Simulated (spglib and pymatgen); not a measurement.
Space group P6₃/mcm (No. 193); a = b = 7.9430 Å, c = 5.9124 Å, α = β = 90.00°, γ = 120.00°

| atom | site | symmetry | x | y | z |
|---|---|---|---|---|---|
| Sc | 4d | 3.2 | 0.3333 | 0.6667 | 0.0000 |
| Sc | 6g | m2m | 0.2408 | 0.2408 | 0.7500 |
| Ge | 6g | m2m | 0.3934 | 0.3934 | 0.2500 |

The cell is strained by +3 % along [010]; perpendicular directions and fractional coordinates are kept.

Task: Which space group has the crystal after this change?

Result: Orthorhombic, point group mmm (order 8, from 24), Pearson symbol oS32. (No energy is implied.) Sites in one of the equivalent settings:

Space group Cmcm (No. 63); a = 13.758 Å, b = 8.181 Å, c = 5.912 Å, α = β = γ = 90.00°

```json
[
 {"atom": "Sc", "site": "8e", "symmetry": "2..", "x": "0.3333", "y": "0.0000", "z": "0.0000"},
 {"atom": "Sc", "site": "8g", "symmetry": "..m", "x": "0.1204", "y": "0.1204", "z": "0.7500"},
 {"atom": "Sc", "site": "4c", "symmetry": "m2m", "x": "0.0000", "y": "0.2408", "z": "0.2500"},
 {"atom": "Ge", "site": "8g", "symmetry": "..m", "x": "0.1967", "y": "0.1967", "z": "0.2500"},
 {"atom": "Ge", "site": "4c", "symmetry": "m2m", "x": "0.0000", "y": "0.6067", "z": "0.2500"}
]
```

The structure is the DFT-relaxed one (GGA, GGA+U or r2SCAN) of Materials Project entry mp-17190. Worked out with spglib and pymatgen to 0.01 Å.
